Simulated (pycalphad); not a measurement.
Source of the numbers: pycalphad with the COST 507 light-alloy database (1999); pressure 1 atm. The database dates from 1999; later assessments differ in places, in temperatures and in the compounds included. Phase fractions are per mole of atoms.

Problem. Give the equilibrium state of Sn-15.3Zn (at.%) at 340 K.

Solution. 
```
T = 340.00 K, P = 101325 Pa, N = 1 mol of atoms
G = -16985 J/mol, H = 1150 J/mol, S = 53.34 J/(mol K)  (SER reference)
chemical potentials (J/mol): Sn -17484, Zn -14226
phase             fraction      x(Sn)      x(Zn)
BCT_A5              0.8489     0.9977     0.0023
HCP_ZN              0.1511   1.19e-05     1.0000
```

Problem. Give the equilibrium state of Sn-15.3Zn (at.%) at 480 K.

Solution. 
```
T = 480.00 K, P = 101325 Pa, N = 1 mol of atoms
G = -25324 J/mol, H = 13633 J/mol, S = 81.16 J/(mol K)  (SER reference)
chemical potentials (J/mol): Sn -26070, Zn -21194
phase             fraction      x(Sn)      x(Zn)
LIQUID              0.9948     0.8514     0.1486
HCP_ZN              0.0052   0.000538     0.9995
```

HCP_ZN is hcp (Zn); BCT_A5 is bct (Sn).
